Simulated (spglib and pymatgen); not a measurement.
An unreduced description of a crystal follows.

```
HoBi2BrO4
1.0
   -3.90555     3.90555     9.33997
    0.00000     3.90555     9.33997
    3.90555     0.00000    -9.33997
Bi Br Ho O
2 1 1 4
Cartesian
 -0.68156   2.92080   4.77459
 -0.68156   6.82635   9.77204
  1.27122   4.87358   2.60333
  1.27122   0.96803  -2.06666
 -2.63433   6.82635  15.24199
  1.27122   2.92080  -0.69536
 -0.68156   4.87358   8.64461
 -0.68156   4.87358   5.90202
```

Q: What is the symmetry of this crystal? Give space group, standard cell and sites.

A: Tetragonal, point group 4/mmm, Pearson symbol tP8; the primitive cell holds 8 atoms. Sites, in one of the equivalent choices of origin:

Space group P4/mmm (No. 123); a = b = 3.9055 Å, c = 9.3400 Å, α = β = γ = 90.00°

| atom | site | symmetry | x | y | z |
|---|---|---|---|---|---|
| Ho | 1a | 4/mmm | 0.0000 | 0.0000 | 0.0000 |
| Bi | 2h | 4mm | 0.5000 | 0.5000 | 0.2675 |
| Br | 1b | 4/mmm | 0.0000 | 0.0000 | 0.5000 |
| O | 4i | 2mm. | 0.0000 | 0.5000 | 0.1468 |

Structure: Materials Project mp-546625, relaxed with DFT. Worked out with spglib and pymatgen to 0.01 Å.
